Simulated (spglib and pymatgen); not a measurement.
Space group I4/mmm (No. 139); a = b = 3.5488 Å, c = 10.3725 Å, α = β = γ = 90.00°

| atom | site | symmetry | x | y | z |
|---|---|---|---|---|---|
| Y | 2b | 4/mmm | 0.0000 | 0.0000 | 0.5000 |
| Ni | 4d | -4m2 | 0.0000 | 0.5000 | 0.2500 |
| B | 4e | 4mm | 0.0000 | 0.0000 | 0.1439 |
| C | 2a | 4/mmm | 0.0000 | 0.0000 | 0.0000 |

The cell is strained by +2 % along [100]; perpendicular directions and fractional coordinates are kept.

What space group results, and how do the sites split?

Orthorhombic, point group mmm (order 8, from 16), Pearson symbol oI12. Geometry alone; nothing is said of energy. Sites in one of the equivalent settings:

Space group Immm (No. 71); a = 3.549 Å, b = 3.620 Å, c = 10.373 Å, α = 90.00°, β = 90.00°, γ = 90.00°

```json
[
 {"atom": "Y", "site": "2c", "symmetry": "mmm", "x": "0.0000", "y": "0.0000", "z": "0.5000"},
 {"atom": "Ni", "site": "4j", "symmetry": "mm2", "x": "0.0000", "y": "0.5000", "z": "0.2500"},
 {"atom": "B", "site": "4i", "symmetry": "mm2", "x": "0.0000", "y": "0.0000", "z": "0.1439"},
 {"atom": "C", "site": "2a", "symmetry": "mmm", "x": "0.0000", "y": "0.0000", "z": "0.0000"}
]
```

The structure is the DFT-relaxed one (GGA, GGA+U or r2SCAN) of Materials Project entry mp-6576. (spglib and pymatgen; tolerance 0.01 Å.)
